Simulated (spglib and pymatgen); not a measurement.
Space group P6₃/mmc (No. 194); a = 3.8165 Å, b = 3.8165 Å, c = 12.2812 Å, α = 90.00°, β = 90.00°, γ = 120.00°

| atom | site | symmetry | x | y | z |
|---|---|---|---|---|---|
| La | 2a | -3m. | 0.0000 | 0.0000 | 0.0000 |
| Ag | 2c | -6m2 | 0.3333 | 0.6667 | 0.2500 |
| O | 4f | 3m. | 0.3333 | 0.6667 | 0.0842 |

Task: Do the factor-group analysis of the Γ-point phonons.

Result: Point group 6/mmm, 8 atoms in the primitive cell, 24 modes. Γ = A1g + 2B1g + E1g + 2E2g + 3A2u + 2B2u + 3E1u + 2E2u. Acoustic: A2u + E1u. IR active: 2A2u + 2E1u. Raman active: A1g + E1g + 2E2g. Silent: 2B1g + 2B2u + 2E2u. (Labels as in phonopy's character tables, standard setting.)

Structure: Materials Project mp-754535, relaxed with DFT. (spglib and pymatgen; tolerance 0.01 Å.)
